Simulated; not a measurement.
# NO on Rh(111): change of the work function, part 3 of 5

Wanted: Δφ(θ) for NO/Rh(111), starting from the fcc site.

Plane-wave DFT, PBE, built-in PAW (the session's first sound run).

So far, work function, upper face (eV): step 2 (the clean slab) 5.19; step 3 (38 atoms, coverage 0.111 ML, cell 3x3) 5.53.

## Step 4: Adsorbate added, k-mesh 7×7×1, coverage 0.25 ML

System of this step: NO/Rh(111). The cell holds 18 atoms: 16 Rh, 1 N and 1 O. Its edges and angles: a = 5.374 Å, b = 5.374 Å, c = 27.214 Å, α = 90.0°, β = 90.0°, γ = 60.0°. Vacuum lies along c.

Another coverage, to see how the dipoles act on each other as their distance changes.

input.yaml reads:

```yaml
crystal:
  lattice:
    - [5.374011537, -1.0e-10, 0.0]
    - [2.6870057685, 4.6540305112, 0.0]
    - [0.0, 0.0, 27.2137542976]
  atoms:
    - { symbol: Rh, position: [0.0, 0.0, 0.3307151193] }
    - { symbol: Rh, position: [0.1666666667, 0.1666666667, 0.4113335815] }
    - { symbol: Rh, position: [0.3333333333, 0.3333333333, 0.4918481555] }
    - { symbol: Rh, position: [0.0, 0.0, 0.5722923136] }
    - { symbol: Rh, position: [0.0, 0.5, 0.3307151193] }
    - { symbol: Rh, position: [0.1666666667, 0.6666666667, 0.4113335815] }
    - { symbol: Rh, position: [0.3333333333, 0.8333333333, 0.4918481555] }
    - { symbol: Rh, position: [0.0, 0.5, 0.5722923136] }
    - { symbol: Rh, position: [0.5, 0.0, 0.3307151193] }
    - { symbol: Rh, position: [0.6666666667, 0.1666666667, 0.4113335815] }
    - { symbol: Rh, position: [0.8333333333, 0.3333333333, 0.4918481555] }
    - { symbol: Rh, position: [0.5, 0.0, 0.5722923136] }
    - { symbol: Rh, position: [0.5, 0.5, 0.3307151193] }
    - { symbol: Rh, position: [0.6666666667, 0.6666666667, 0.4113335815] }
    - { symbol: Rh, position: [0.8333333333, 0.8333333333, 0.4918481555] }
    - { symbol: Rh, position: [0.5, 0.5, 0.5722923136] }
    - { symbol: "N", position: [0.1666666667, 0.1666666667, 0.6259244539] }
    - { symbol: O, position: [0.1666666667, 0.1666666667, 0.6692848807] }
kpoints:
  mp_grid: { grid: [7, 7, 1] }
hamiltonian:
  xc: pbe
scf:
  occupations: { method: fermi_dirac, width: 0.1 }
  convergence: { dr2_threshold: 1.0e-08 }
efield:
  axis: 3
  dipole_correction: true
  ramp_position: 0.97
  ramp_width: 0.06
relax:
  f_tol: 0.02
  max_steps: 60
  constraints: [{ sites: [0, 1, 4, 5, 8, 9, 12, 13] }]
output:
  bader: true
  dos: { projected: true, e_range: [-8, 4] }
  write_potential: true
  write_density: true
  volumetric_format: npy
  elf: true
```

The run is started by

```sh
> dft run input.yaml --threads 4 --pin off --max-ram 12288MiB --backend cpu --events-out ev --progress --plain --runs-dir out
```

Numbers of over 12 decimals in the logs are rounded to 6 here.

Output:

```text
[...]
Crystal: 18 atoms, lattice volume = 680.638 Å³
Basis set: ecut = 420 eV, 13177 PW (Γ), exchange–correlation on 72×72×384 points (8 copies of the dense FFT grid, shifted against one another)
Bands: 170, of which v1, the nominal top of the filled ones, is band 142 counted from 1 (141 counted from 0)
Symmetry: 6 space group operations
[...]
k-points: 8 of 49 (time reversal used)
[...]
SCF iter   1: F=—  HF=-103390.600046 eV  |F-HF|=—  |Δ(HF+E_count)|=         —  Δρ=1.65e-2  dr2=2.58e1  ethr=1.77e-3  p=-0.017 e·Å  D=-4.41e-3 V/Å  ΔV_dip=0.12 eV  dr2_dipole=8.64e0  V_vac-E_F(+/−)=5.25/5.13 eV  ⟨swp⟩=7.8  Hψ=5838  notcnv=0  defer=17
[...]
SCF iter  12: F=-103390.378947 eV  HF=-103390.378947 eV  |F-HF|=9.52e-9  |Δ(HF+E_count)|=   8.88e-9  Δρ=2.29e-7  dr2=5.75e-10  ethr=3.53e-12  p=-0.058 e·Å  D=-1.54e-2 V/Å  ΔV_dip=0.42 eV  dr2_dipole=2.19e-12  V_vac-E_F(+/−)=5.59/5.17 eV  ⟨swp⟩=9.1  Hψ=8699  notcnv=0
SCF 1 converged in 12 iterations: F = -103390.378947 eV  dr2 = 5.75e-10
[...]
relax step   1: F+E_penalty+E_count = -103390.37894679 eV  Δ(F+E_penalty+E_count) = +0.000e0 eV  max|allowed force component| = 1.901e0 eV/Å  Δτ_max = 0.0000 Å  (12 SCF iters, accepted)
[...]
SCF iter  10: F=-103390.478417 eV  HF=-103390.478417 eV  |F-HF|=7.51e-8  |Δ(HF+E_count)|=   3.91e-7  Δρ=9.20e-7  dr2=8.32e-9  ethr=1.00e-12  p=-0.075 e·Å  D=-2.00e-2 V/Å  ΔV_dip=0.55 eV  dr2_dipole=1.03e-10  V_vac-E_F(+/−)=5.71/5.17 eV  ⟨swp⟩=13.4  Hψ=10581  notcnv=0
SCF 2 converged in 10 iterations: F = -103390.478417 eV  dr2 = 8.32e-9
[...]
relax step   2: F+E_penalty+E_count = -103390.47841659 eV  Δ(F+E_penalty+E_count) = -9.947e-2 eV  max|allowed force component| = 1.193e0 eV/Å  Δτ_max = 0.0927 Å  (10 SCF iters, accepted)
SCF iter   1: F=—  HF=-103390.530803 eV  |F-HF|=—  |Δ(HF+E_count)|=         —  Δρ=7.50e-3  dr2=2.57e-1  ethr=1.41e-3  p=-0.075 e·Å  D=-2.00e-2 V/Å  ΔV_dip=0.55 eV  dr2_dipole=2.04e-2  V_vac-E_F(+/−)=5.71/5.17 eV  ⟨swp⟩=3.5  Hψ=2764  notcnv=0  defer=35
[...]
SCF iter  10: F=-103390.507180 eV  HF=-103390.507180 eV  |F-HF|=6.41e-8  |Δ(HF+E_count)|=   1.19e-7  Δρ=6.59e-7  dr2=4.16e-9  ethr=3.53e-12  p=-0.090 e·Å  D=-2.40e-2 V/Å  ΔV_dip=0.65 eV  dr2_dipole=1.71e-11  V_vac-E_F(+/−)=5.82/5.17 eV  ⟨swp⟩=14.1  Hψ=10272  notcnv=0
SCF 3 converged in 10 iterations: F = -103390.507180 eV  dr2 = 4.16e-9
relax step   3: F+E_penalty+E_count = -103390.50718015 eV  Δ(F+E_penalty+E_count) = -2.876e-2 eV  max|allowed force component| = 3.885e-1 eV/Å  Δτ_max = 0.0952 Å  (10 SCF iters, accepted)
[...]
relax step   4: F+E_penalty+E_count = -103390.50553867 eV  Δ(F+E_penalty+E_count) = +1.641e-3 eV  max|allowed force component| = 8.078e-1 eV/Å  Δτ_max = 0.0266 Å  (10 SCF iters, rejected (line search))
[...]
relax step   5: F+E_penalty+E_count = -103390.51223915 eV  Δ(F+E_penalty+E_count) = -5.059e-3 eV  max|allowed force component| = 4.657e-2 eV/Å  Δτ_max = 0.0130 Å  (9 SCF iters, accepted)
SCF iter   1: F=—  HF=-103390.511016 eV  |F-HF|=—  |Δ(HF+E_count)|=         —  Δρ=3.63e-4  dr2=6.59e-4  ethr=4.82e-6  p=-0.093 e·Å  D=-2.47e-2 V/Å  ΔV_dip=0.67 eV  dr2_dipole=8.65e-7  V_vac-E_F(+/−)=5.84/5.17 eV  ⟨swp⟩=2.0  Hψ=2436  notcnv=0  defer=26
[...]
SCF iter   7: F=-103390.512492 eV  HF=-103390.512492 eV  |F-HF|=8.33e-8  |Δ(HF+E_count)|=   1.95e-7  Δρ=9.45e-7  dr2=9.53e-9  ethr=3.53e-12  p=-0.093 e·Å  D=-2.46e-2 V/Å  ΔV_dip=0.67 eV  dr2_dipole=8.63e-11  V_vac-E_F(+/−)=5.84/5.17 eV  ⟨swp⟩=11.0  Hψ=10626  notcnv=0
SCF 6 converged in 7 iterations: F = -103390.512492 eV  dr2 = 9.53e-9
relax step   6: F+E_penalty+E_count = -103390.51249215 eV  Δ(F+E_penalty+E_count) = -2.530e-4 eV  max|allowed force component| = 5.786e-3 eV/Å  Δτ_max = 0.0048 Å  (7 SCF iters, accepted)
[...]
SCF converged after 7 iterations
Free energy (F): -103390.512492 eV
[...]
Internal energy: -103389.641125 eV  (E = F + TS)
E sigma→0 (E₀):  -103390.076809 eV
Entropy (-TS):   -0.871367 eV (-48.409 meV/atom)
Fermi energy:    3.819998 eV
Dipole field:    D = -0.024593 V/Å  (p = -0.092507 e·Å, saw-weighted, corrected)
Work function:   Φ+ = 5.8350 eV   Φ− = 5.1657 eV
[...]
--- Forces (eV/Å), atoms counted from 1 ---
  atom   1  Rh    -0.02692244    -0.01554368     0.05711210
  atom   2  Rh     0.00000000     0.00000000    -0.04619611
  atom   3  Rh    -0.00073220    -0.00042273    -0.00033965
  atom   4  Rh    -0.00438581    -0.00253215    -0.00097069
  atom   5  Rh     0.00000000     0.03108736     0.05711210
  atom   6  Rh    -0.02077137     0.01199236    -0.08178320
  atom   7  Rh     0.00000000     0.00084547    -0.00033965
  atom   8  Rh     0.00000000     0.00506430    -0.00097069
  atom   9  Rh     0.02692244    -0.01554368     0.05711210
  atom  10  Rh    -0.00000000    -0.02398471    -0.08178320
  atom  11  Rh     0.00073220    -0.00042273    -0.00033965
  atom  12  Rh     0.00438581    -0.00253215    -0.00097069
  atom  13  Rh     0.00000000     0.00000000     0.11913410
  atom  14  Rh     0.02077137     0.01199236    -0.08178320
  atom  15  Rh     0.00000000     0.00000000     0.00578587
  atom  16  Rh     0.00000000     0.00000000    -0.00142998
  atom  17  N     -0.00000000    -0.00000000    -0.00172470
  atom  18  O     -0.00000000    -0.00000000     0.00239917
  max |Σ_I F_I| component: 2.40e-5 eV/Å
--- Band table (eV; the first three rows and the last of 8) ---
  k-point 0: bands = [... 138 lower, 4.2432, 4.2432, 4.4322, 4.4586, 4.4586, 4.5190, 4.5781, 4.6276, ... 24 higher]
  k-point 1: bands = [... 138 lower, 4.0608, 4.1028, 4.2228, 4.2611, 4.2644, 4.3244, 4.3260, 4.4437, ... 24 higher]
  k-point 2: bands = [... 138 lower, 3.5935, 3.7305, 3.7544, 3.8097, 3.8916, 3.9604, 4.0319, 4.1190, ... 24 higher]
  k-point 7: bands = [... 138 lower, 3.4870, 3.5498, 3.6108, 3.6643, 3.7443, 3.7579, 3.9091, 3.9594, ... 24 higher]
--- Relaxed structure (6 steps of the walk, 5 accepted, 0 SCFs on fresh bases) ---
  F+E_penalty+E_count = -103390.51249215 eV   max|allowed force component| = 5.786e-3 eV/Å
  atoms:
    - { symbol: Rh, position: [-3.0839528465400105e-18, -3.0839528465400098e-18, 0.330715] }
    - { symbol: Rh, position: [0.166667, 0.166667, 0.411334] }
    - { symbol: Rh, position: [0.333467, 0.333467, 0.491644] }
    - { symbol: Rh, position: [-0.00125746, -0.00125746, 0.575518] }
    - { symbol: Rh, position: [0.0, 0.5, 0.330715] }
    - { symbol: Rh, position: [0.166667, 0.666667, 0.411334] }
    - { symbol: Rh, position: [0.333467, 0.833065, 0.491644] }
    - { symbol: Rh, position: [-0.00125746, 0.502515, 0.575518] }
    - { symbol: Rh, position: [0.5, -3.0839528465400098e-18, 0.330715] }
    - { symbol: Rh, position: [0.666667, 0.166667, 0.411334] }
    - { symbol: Rh, position: [0.833065, 0.333467, 0.491644] }
    - { symbol: Rh, position: [0.502515, -0.00125746, 0.575518] }
    - { symbol: Rh, position: [0.500000, 0.500000, 0.330715] }
    - { symbol: Rh, position: [0.666667, 0.666667, 0.411334] }
    - { symbol: Rh, position: [0.833333, 0.833333, 0.492154] }
    - { symbol: Rh, position: [0.500000, 0.500000, 0.571425] }
    - { symbol: N, position: [0.166667, 0.166667, 0.624277] }
    - { symbol: O, position: [0.166667, 0.166667, 0.668459] }
--- Bader charges: 18 sites ---
  site symbol  charge [e]  shift [e]
     0     Rh     -0.0472     0.0001
     1     Rh      0.0418     0.0001
     2     Rh      0.0397     0.0000
     3     Rh      0.1148     0.0007
     4     Rh     -0.0472     0.0001
     5     Rh      0.0540     0.0001
     6     Rh      0.0397     0.0000
     7     Rh      0.1148     0.0007
     8     Rh     -0.0472     0.0001
     9     Rh      0.0540     0.0001
    10     Rh      0.0397     0.0000
    11     Rh      0.1148     0.0007
    12     Rh     -0.0389     0.0001
    13     Rh      0.0540     0.0001
    14     Rh     -0.0351     0.0000
    15     Rh     -0.0177     0.0001
    16      N     -0.0789     0.0015
    17      O     -0.3551     0.0006
  estimated error of the sums over rays = 4.8e-4 e
```

It took 2.5 min on 4 threads of Intel Xeon Gold 6455B (Sapphire Rapids), shared host; peak memory 2.9 GiB.

Relaxation path:

```
step  energy less that of the first step (eV)  largest force component (eV/Å)
   1                                   0.0000                          1.9010
   2                                  -0.0995                          1.1931
   3                                  -0.1282                          0.3885
   4                                  -0.1266                          0.8078
   5                                  -0.1333                          0.0466
   6                                  -0.1335                          0.0058
```

Relaxation step 4 was tried and not accepted.

Forces are held to the 6 operations that the run works with; a distortion that breaks them can't arise in this run.

The atoms that moved most (Å):

```
atom      dx      dy      dz  length
Rh12   0.010  -0.006   0.088   0.089
 Rh4  -0.010  -0.006   0.088   0.089
 Rh8   0.000   0.012   0.088   0.089
 N17   0.000   0.000  -0.045   0.045
Rh16   0.000   0.000  -0.024   0.024
 O18   0.000   0.000  -0.022   0.022
Rh15   0.000   0.000   0.008   0.008
 Rh3   0.001   0.001  -0.006   0.006
```

Final coordinates:

```cif
data_structure
_symmetry_space_group_name_H-M 'P 1'
_symmetry_Int_Tables_number 1
_cell_length_a 5.3740
_cell_length_b 5.3740
_cell_length_c 27.2138
_cell_angle_alpha 90.000
_cell_angle_beta 90.000
_cell_angle_gamma 60.000
_cell_volume 680.64
loop_
_atom_site_label
_atom_site_type_symbol
_atom_site_fract_x
_atom_site_fract_y
_atom_site_fract_z
_atom_site_occupancy
Rh1 Rh 0.00000 0.00000 0.33072 1
Rh2 Rh 0.16667 0.16667 0.41133 1
Rh3 Rh 0.33347 0.33347 0.49164 1
Rh4 Rh 0.99874 0.99874 0.57552 1
Rh5 Rh 0.00000 0.50000 0.33072 1
Rh6 Rh 0.16667 0.66667 0.41133 1
Rh7 Rh 0.33347 0.83307 0.49164 1
Rh8 Rh 0.99874 0.50251 0.57552 1
Rh9 Rh 0.50000 0.00000 0.33072 1
Rh10 Rh 0.66667 0.16667 0.41133 1
Rh11 Rh 0.83307 0.33347 0.49164 1
Rh12 Rh 0.50251 0.99874 0.57552 1
Rh13 Rh 0.50000 0.50000 0.33072 1
Rh14 Rh 0.66667 0.66667 0.41133 1
Rh15 Rh 0.83333 0.83333 0.49215 1
Rh16 Rh 0.50000 0.50000 0.57142 1
N17 N 0.16667 0.16667 0.62428 1
O18 O 0.16667 0.16667 0.66846 1
```

Numbers from this step:

- energy at zero smearing: -103390.0768 eV
- work function, upper face: 5.835 eV
- work function, lower face: 5.166 eV
- dipole along the normal: -0.09251 e·Å
- step between the vacuum levels: 0.6693 eV

The density of states has structure finer than the step of the table below, so its rows give means over 0.25 eV, whole bins alone (the curve runs from -8 to 1.98 eV). Peaks (eV: height): -7.580: 84.2, -3.070: 38.7, -2.770: 52.4, -2.650: 47.4, -2.440: 46.2, -1.620: 58.8, -1.530: 40.3.

The density of states by energy, zero at the Fermi level; means over each step:

```
energy (eV)  density of states (states/eV a cell)
      -7.75                                  6.90
      -7.50                                  12.3
      -7.25                                 0.699
      -7.00                                 0.894
      -6.75                                 0.985
      -6.50                                  1.07
      -6.25                                  1.38
      -6.00                                  3.31
      -5.75                                  9.94
      -5.50                                  18.3
      -5.25                                  24.0
      -5.00                                  27.8
      -4.75                                  23.0
      -4.50                                  20.0
      -4.25                                  21.9
      -4.00                                  23.5
      -3.75                                  20.4
      -3.50                                  16.9
      -3.25                                  22.2
      -3.00                                  26.8
      -2.75                                  39.8
      -2.50                                  34.9
      -2.25                                  25.4
      -2.00                                  22.0
      -1.75                                  23.7
      -1.50                                  29.9
      -1.25                                  18.2
      -1.00                                  28.0
      -0.75                                  26.4
      -0.50                                  26.6
      -0.25                                  24.2
       0.00                                  27.1
       0.25                                  27.8
       0.50                                  30.7
       0.75                                  16.6
       1.00                                  8.34
       1.25                                  3.96
       1.50                                  8.38
       1.75                                  9.03
```

Projected DOS per atom over height of the atomic layer and energy from the Fermi level. Layers: Rh4 Rh4 Rh4 Rh4 N O from below.

Ten even steps from '0' (0.0 states/eV) to '9' (3.7 states/eV), each cell a mean:
```
000121
000010
212100
455300
443400
533500
534401
433400
522401
644401
555602
344300
333300
333400
333300
365200
154100
011000
000000
000000
000021
000096
```
Columns: height of the atomic layer (Å) from 9 to 18.2 (not evenly spaced); rows upwards: energy from the Fermi level (eV) from -7.96 to 1.95.

Valence density in the ca plane at fractional y = 0.167, with atoms of Rh and N and O within 0.2 Å of it. It is the smooth field of the valence electrons, not physical close to the nuclei.

Ten steps, logarithmic in the rise over the least value, from '0' (0 e/Å³) to '9' (13 e/Å³), each cell a mean:
```
35653222322235553234554211111000000000000000
34553223332235553234553210000000000000000000
23432235664223432223432100000000000000000000
12222358986322222112222100000000000000000000
12222369997322221112221100000000000000000000
12322257886322222122322100000000000000000000
23443235653223442223443100000000000000000000
35553222332235553234554210000000000000000000
34553223332235553234553221111000000000000000
23432235664223432223333443444200000000000000
12222358986322222112234666677410000000000000
12222369997322221112224677788520000000000000
12322258886322222112234565676410000000000000
23443235653223432223443333333200000000000000
```
Columns run along c (16.0 Å, from fractional 0.31 to 0.89 of the cell), rows up along a (5.4 Å). Atoms in or near the plane, at fractional coordinates: Rh at (0.41, 0.17), Rh at (0.41, 0.67), N at (0.62, 0.17), O at (0.67, 0.17).

ELF in the ca plane at fractional y = 0.167, with atoms of Rh and N and O within 0.2 Å of it. It is the smooth field of the valence electrons, not physical close to the nuclei.

Ten even steps from '0' (0.00) to '9' (0.86), each cell a mean:
```
32222222235432234532221255410000000000000000
32222222235432234442100011100000000000000000
22245532223322223332210000000000000000000000
22378863222222222232210000000000000000000000
32478873233222223333210000000000000000000000
22368853222222222222210000000000000000000000
22235432223322223332210000000000000000000000
32222222235432234542110012100000000000000000
32223222234432234432321366410000000000000000
22245532223322222225864799730000000000000000
22378863222222222148768789841000000000000000
32478873233222222158438569851000000000000000
22368863222222222238867899841000000000000000
22235432223322223325764699730000000000000000
```
Columns run along c (16.0 Å, from fractional 0.35 to 0.94 of the cell), rows up along a (5.4 Å). Atoms in or near the plane, at fractional coordinates: Rh at (0.41, 0.17), Rh at (0.41, 0.67), N at (0.62, 0.17), O at (0.67, 0.17).

Electrostatic potential energy in the ca plane at fractional y = 0.167, with atoms of Rh and N and O within 0.2 Å of it. With pseudopotentials it is smooth inside the atoms' cores, unlike the true potential.

Ten even steps from '0' (-57 eV) to '9' (10 eV), each cell a mean:
```
79988899864478875468999999999999999999999999
79988889874578875468999999999999999999999999
89853368887789987789999999999999999999999999
98610027998899999899999999999999999999999999
98500016999999999999999999999999999999999999
98610037998899998899999999999999999999999999
89864478887789987679999999999999999999999999
79988899874478875468999999999999999999999999
79988889874578875568999999999999999999999999
89853368887789987788778879999999999999999999
98610027998899998885114335999999999999999999
98500016999999999883002114899999999999999999
98610037998899998886225436999999999999999999
89864478887789987678888889999999999999999999
```
Columns run along c (16.0 Å, from fractional 0.35 to 0.94 of the cell; values clipped at the 3rd and 97th percentile), rows up along a (5.4 Å). Atoms in or near the plane, at fractional coordinates: Rh at (0.41, 0.17), Rh at (0.41, 0.67), N at (0.62, 0.17), O at (0.67, 0.17).

The relaxation took 6 steps and lowered the energy by 0.13 eV; the largest force on the free atoms ends at 0.0058 eV/Å.

By hand: a sheet of dipoles makes a step −p/(ε₀A) in the electron's potential. With e/ε₀ = 180.95 V·Å, p = -0.09251 e·Å and A = 25.01 Å², that is −180.95 × (-0.09251) / 25.01 = +0.669 eV, and the two vacuum levels of the run differ by +0.669 eV.

The covered face has 5.83 eV, +0.65 eV against the clean one; the bare back face has moved by -0.03 eV, a measure of how thin the slab is.

(Part 3 of 5 ends here.)

[Logs are printed without paths, hosts, clocks, repeated set-up lines and the standing remarks that a program may print on its own settings, such as how far it seeks lower states.]

[Hosts, paths, dates, database ids (printed as entryN), source tags and the programs' standing remarks are cut or masked in the printed files.]

[Maps of the electrostatic potential energy from the program leave out the sawtooth potential of an applied field or a dipole correction, so their vacuum need not be flat; planar profiles and work functions include it.]

[The density of states shown here was stored with 400 of the rows of the run's finer table, so its peaks can read low, often by over a quarter, or be missed, and its means over a window can be off by a tenth or more.]
